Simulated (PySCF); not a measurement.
Gas-phase reaction: BHCl2 + 2 HCl + NH → H2BNH2 + 2 Cl2

Energies from PySCF, thermal terms from the rigid-rotor harmonic-oscillator model, ideal gas at 1 bar. † marks an energy on the PBE0/def2-TZVP geometry and frequencies; other levels use their own. CCSD(T) freezes the core. 6-31G* has spherical d functions here. Open shells (unrestricted): NH (multiplicity 3); the rest are closed-shell singlets. H2BNH2: computed as isolated molecules; such fragments, hydroxides, amides, oligomers or adducts are transient or little studied in the gas. CCSD(T) isn't extrapolated to the basis-set limit; its ΔH°(298 K) is 82.7 kJ in def2-SVP and 28.1 kJ in def2-TZVPP. The harmonic model lacks anharmonicity and excited electronic states, which grow with temperature; levels with a mode under 35 cm⁻¹ are left out.

ΔH° and ΔS° at 298 K: CCSD(T)/def2-TZVPP† 28 kJ, -149 J/K; HF/6-31G* 220 kJ, -148 J/K; M06-2X/def2-TZVP† -20 kJ, -149 J/K; PBE0/def2-QZVP† -9 kJ, -149 J/K.

Task: With the heat capacities included, give log10 K (1 bar) at 1000, 1200, 1800, 2000, 2500 K from CCSD(T)/def2-TZVPP†, HF/6-31G*, M06-2X/def2-TZVP†, PBE0/def2-QZVP†.

Result: 
```json
[
 {"T (K)": "1000", "CCSD(T)/def2-TZVPP†": "-9.6", "HF/6-31G*": "-19.6", "M06-2X/def2-TZVP†": "-7.1", "PBE0/def2-QZVP†": "-7.6"},
 {"T (K)": "1200", "CCSD(T)/def2-TZVPP†": "-9.4", "HF/6-31G*": "-17.7", "M06-2X/def2-TZVP†": "-7.3", "PBE0/def2-QZVP†": "-7.7"},
 {"T (K)": "1800", "CCSD(T)/def2-TZVPP†": "-9.0", "HF/6-31G*": "-14.6", "M06-2X/def2-TZVP†": "-7.6", "PBE0/def2-QZVP†": "-7.9"},
 {"T (K)": "2000", "CCSD(T)/def2-TZVPP†": "-8.9", "HF/6-31G*": "-13.9", "M06-2X/def2-TZVP†": "-7.7", "PBE0/def2-QZVP†": "-7.9"},
 {"T (K)": "2500", "CCSD(T)/def2-TZVPP†": "-8.7", "HF/6-31G*": "-12.8", "M06-2X/def2-TZVP†": "-7.7", "PBE0/def2-QZVP†": "-7.9"}
]
```
